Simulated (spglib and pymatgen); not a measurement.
```cif
data_Bi16Ge12O48
_chemical_formula_sum 'Ge12 Bi16 O48'
_space_group_name_H-M_alt 'I-43d'
_space_group_IT_number 220
_space_group_name_Hall 'I -4bd 2c 3'
_cell_length_a 10.50641
_cell_length_b 10.50641
_cell_length_c 10.50641
_cell_angle_alpha 90.000
_cell_angle_beta 90.000
_cell_angle_gamma 90.000
loop_
_atom_site_label
_atom_site_type_symbol
_atom_site_symmetry_multiplicity
_atom_site_Wyckoff_symbol
_atom_site_fract_x
_atom_site_fract_y
_atom_site_fract_z
_atom_site_occupancy
Ge1 Ge 12 b 0.12500 0.50000 0.25000 1
Bi1 Bi 16 c 0.16515 0.16515 0.16515 1
O1 O 48 e 0.03914 0.37523 0.17900 1
```

Task: How many optical modes are there at Γ, of which symmetry, and which show in IR and Raman spectra?

Result: Point group -43m, 38 atoms in the primitive cell, 114 modes. Γ = 4A1 + 5A2 + 9E + 14T1 + 15T2. Acoustic: T2. IR active: 14T2. Raman active: 4A1 + 9E + 14T2. Silent: 5A2 + 14T1. (Labels as in phonopy's character tables, standard setting.)

The structure is the DFT-relaxed one (GGA, GGA+U or r2SCAN) of Materials Project entry mp-23560. Analysis: spglib and pymatgen, 0.01 Å.
